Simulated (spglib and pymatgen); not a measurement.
KCeS₂: one structure

KCeS$_{2}$: trigonal, a = 4.2358 Å, b = 4.2358 Å, c = 21.9752 Å, α = 90.00°, β = 90.00°, γ = 120.00°.

Task: Give the spacings of the planes (3 -1 -1) and (-1 -1 3) and the angle between them.

Result: d(3 -1 -1) = 1.384 Å, d(-1 -1 3) = 2.035 Å, angle between normals 130.2°; both lie in the zone [-1 -2 -1].

Task: Compute d for (1 0 -1) and (320) and their interplanar angle.

Result: d(1 0 -1) = 3.618 Å, d(320) = 0.842 Å, angle between normals 25.2°; both lie in the zone [2 -3 2].

Task: Give the spacings of the planes (110) and (101) and the angle between them.

Result: d(110) = 2.118 Å, d(101) = 3.618 Å, angle between normals 31.3°; both lie in the zone [1 -1 -1].

Coordinates from mp-7329 of the Materials Project (computed, not measured). Worked out with spglib and pymatgen to 0.01 Å.
